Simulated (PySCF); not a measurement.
Constitutional and geometric isomers with formula C5H8. Isolated molecules, 0 K electronic values unless said otherwise. One relaxed conformer stands for each flexible species; it need not be the lowest. Strings in code marks are SMILES.

Calculation: PBE-D3(BJ)/def2-TZVP // B3LYP-D3(BJ)/def2-TZVP run with PySCF. 

```tsv
species	HOMO–LUMO gap (eV)	HOMO (eV)
`C=C1C[C@@H]1C`	5.41	-6.25
`CCC1=CC1` (C–C–C–C torsion 0°)	5.19	-5.69
`CC1=C(C)C1`	5.24	-5.36
`CC=C1CC1`	5.27	-5.84
```
